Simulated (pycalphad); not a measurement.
CALPHAD calculation (pycalphad, COST 507 light-alloy database (1999)), 1 atm. The data set is of 1999 and partly superseded. Amounts are mole fractions of atoms. Diffusion is slow at the low end, where real alloys seldom reach equilibrium.

Give the equilibrium state of Mg-1.28Al-0.22Mn (at.%) at 257 °C.

hcp, fraction 0.992, with 0.68 Al, <0.01 Mn at.%; AL11MN4, fraction 0.008, with 73.3 Al, 26.7 Mn at.%.

Give the equilibrium state of Mg-1.28Al-0.22Mn (at.%) at 97 °C.


```
T = 370.00 K, P = 101325 Pa, N = 1 mol of atoms
G = -12511 J/mol, H = 1647 J/mol, S = 38.26 J/(mol K)  (SER reference)
chemical potentials (J/mol): Mg -12305, Al -18536, Mn -69645
phase             fraction      x(Mg)      x(Al)      x(Mn)
HCP_A3              0.9896     0.9954     0.0046   6.48e-14
AL11MN4             0.0058       none     0.7333     0.2667
AL6MN               0.0047       none     0.8571     0.1429
```

Database names, with the compositions (at.%) that they take in these runs: AL11MN4: Al 73 Mn 27; AL6MN: Al 86 Mn 14. HCP_A3 is hcp. An entry "none" or "no" means that the model of the phase leaves that element out.
